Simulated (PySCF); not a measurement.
BHN, charge +1, multiplicity 1.

```xyz
3

B      0.0000     0.0000     0.8155
N      0.0000     0.0000    -0.3834
H      0.0000     0.0000    -1.3933
```
Charge +1, spin multiplicity 1.

Geometry optimised at ωB97X-D3(BJ)/def2-TZVPD. The spin state was assumed, not searched. The isomer is the one that the SMILES or the coordinates give; other isomers of the formula were not compared.

These are B3LYP/pcSseg-2 (PySCF) values and carry that method's errors. Non-relativistic, no solvent.

Computed absolute GIAO shielding of each atom: isotropic value and principal components (ppm):
| atom | σ(iso) | σ11 | σ22 | σ33 | span |
|---|---|---|---|---|---|
| B1 | -1035.7 | -1659.2 | -1659.2 | 211.4 | 1870.6 |
| N2 | 1586.7 | 341.6 | 2209.2 | 2209.2 | 1867.6 |
| H3 | 31.4 | 27.3 | 27.3 | 39.5 | 12.2 |
